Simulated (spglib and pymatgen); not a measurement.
Film: HfBeSi, P6₃/mmc (No. 194), a = b = 3.6934 Å, c = 7.1053 Å, α = β = 90.00°, γ = 120.00°.

Substrate: GaN, P6₃mc (No. 186), a = b = 3.1889 Å, c = 5.1924 Å, α = β = 90.00°, γ = 120.00°; face (110).

Question: How well do low-index faces of HfBeSi match GaN (110)? Give a small common cell within about 3 % in length and 1 % in angle.

Answer: Several could match; the one computed here: lattice matching after Zur and McGill, cells up to 250 Å², about 3 % in length and 1 % in angle, strain as put on the film; geometry alone, chemistry at the interface ignored.

| film face | film meshes | substrate meshes | area (Å²) | side 1 (Å) | side 2 (Å) | angle (°) | strain 1 (%) | strain 2 (%) |
|---|---|---|---|---|---|---|---|---|
| (001) | 15 | 6 | 172.1 | 11.05 | 16.53 | 70.5 | -0.3 | -2.4 |
| (100) | 9 | 8 | 229.4 | 11.05 | 20.77 | 90.0 | -0.3 | -2.6 |
| (110) | none | – | – | – | – | – | – | – |
| (101) | 6 | 6 | 172.1 | 11.05 | 15.58 | 90.0 | -0.3 | -0.0 |

GaN: Coordinates from mp-804 of the Materials Project (computed, not measured).

Coordinates from mp-12571 of the Materials Project (computed, not measured). By spglib and pymatgen, symprec 0.01 Å.
